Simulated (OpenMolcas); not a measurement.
System: [SmF6]3-, a model complex in vacuum: octahedral, Sm–F 2.25 Å; shape imposed, not necessarily the one it adopts.

```xyz
7

Sm     0.0000     0.0000     0.0000
F      2.2480     0.0000     0.0000
F     -2.2480     0.0000     0.0000
F      0.0000     2.2480     0.0000
F      0.0000    -2.2480     0.0000
F      0.0000     0.0000     2.2480
F      0.0000     0.0000    -2.2480
```

Total charge -3.

Problem. Write the OpenMolcas input for a CASSCF on the 4f orbitals of Sm, averaged over all states of the highest spin that this space holds, in ANO-RCC-VDZP on Sm and ANO-RCC-VDZ on F with RICD, no symmetry, and integrals for a later spin-orbit step. Starting orbitals come from a file.

Solution. Sm3+ has 5 active electrons in 7 orbitals; the highest spin is the sextet, with 21 states.

```
&GATEWAY
Coord
7
Angstrom
Sm     0.000000     0.000000     0.000000
F      2.248000     0.000000     0.000000
F     -2.248000     0.000000     0.000000
F      0.000000     2.248000     0.000000
F      0.000000    -2.248000     0.000000
F      0.000000     0.000000     2.248000
F      0.000000     0.000000    -2.248000
Basis = Sm.ANO-RCC-VDZP, F.ANO-RCC-VDZ
Group = NoSym
NoMove
RICD
AMFI
AngMom = 0.0 0.0 0.0
&SEWARD
* start.h5: active orbitals start as Sm1 4f, inactive ones as the lowest guess orbitals orthogonal to them
&RASSCF
FileOrb = start.h5
Spin = 6
NActEl = 5 0 0
Inactive = 57
RAS2 = 7
CIRoot = 21 21 1
Iter = 200 100
OrbListing = nothing
PrWf = 0.1
```

This input converged in 11 iterations.
